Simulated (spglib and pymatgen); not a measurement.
Space group Pm-3 (No. 200); a = 5.7510 Å, b = 5.7510 Å, c = 5.7510 Å, α = 90.00°, β = 90.00°, γ = 90.00°

```tsv
atom	site	symmetry	x	y	z
Na	1b	m-3.	0.5000	0.5000	0.5000
Ho	1a	m-3.	0.0000	0.0000	0.0000
Pd	6f	mm2..	0.0000	0.5000	0.2505
O	8i	.3.	0.2405	0.2405	0.2405
```

Question: Treat the ions as point charges Na +1, Ho +3, Pd +2, O -2: what are the Madelung potentials and the lattice sum per formula unit?

Answer: Ewald energy -365.48 eV per NaHo(Pd3O4)2 (-35263 kJ/mol). Potentials: Na (1b) -13.14 V, Ho (1a) -28.79 V, Pd (6f) -22.99 V, O (8i) 22.22 V (zero of potential: the cell average). This is the point-charge term alone, without repulsion, polarisation or covalency.

Coordinates from mp-1209969 of the Materials Project (computed, not measured). By spglib and pymatgen, symprec 0.01 Å.
